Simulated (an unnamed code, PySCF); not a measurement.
Isomers of C5H6O: 1 is O=C1C=CCC1, 2 is c1cc(C)oc1; one conformer of each (the lowest of an xTB search), B3LYP-D3(BJ)/def2-TZVP minima.
Isomer 1 (charge 0, multiplicity 1):
| atom | x (Å) | y (Å) | z (Å) |
|---|---|---|---|
| O | 2.3578 | -0.7602 | 0.5122 |
| C | 1.2621 | -0.3228 | 0.2481 |
| C | 0.9344 | 1.0417 | -0.2152 |
| C | -0.3813 | 1.1620 | -0.4067 |
| C | -1.1432 | -0.0998 | -0.1029 |
| C | -0.0581 | -1.0956 | 0.3349 |
| H | 1.6869 | 1.8022 | -0.3641 |
| H | -0.8795 | 2.0618 | -0.7453 |
| H | -1.6959 | -0.4384 | -0.9834 |
| H | -1.8908 | 0.0784 | 0.6749 |
| H | 0.0011 | -1.9744 | -0.3081 |
| H | -0.1935 | -1.4548 | 1.3556 |
Isomer 2 (charge 0, multiplicity 1, Z-matrix in Å and degrees):
```
C
C 1 1.3581
O 1 1.3671 2 109.43
C 3 1.3646 1 107.45 2 0.00
C 4 1.3534 3 110.17 1 0.00
H 4 1.0752 5 133.78 2 -180.00
H 5 1.0768 4 126.46 6 0.00
H 2 1.0770 1 125.98 3 180.00
C 1 1.4817 2 133.74 8 0.00
H 9 1.0890 1 109.77 2 -0.01
H 9 1.0928 10 108.38 1 -121.76
H 9 1.0928 10 108.38 11 -116.48
```

No zero-point or thermal terms.

Programs: unnamed code (Gaussian basis) for Hartree–Fock, density functionals and correlated methods; PySCF for the dispersion terms. Values without a source in brackets are computed.

Task: One of these levels gives 12.6 kJ/mol for the electronic energy of isomer 2 less that of isomer 1. Name it.
(A) B97M-V/def2-TZVPP
(B) PBE/def2-TZVPP
(C) CAM-B3LYP-D3(BJ)/def2-TZVPP
(D) B3LYP-D4/def2-TZVPP

Result: C, CAM-B3LYP-D3(BJ)/def2-TZVPP. The others give 10.3 (PBE/def2-TZVPP), 16.2 (B97M-V/def2-TZVPP), 14.5 (B3LYP-D4/def2-TZVPP)

The unnamed code is an electronic-structure program.
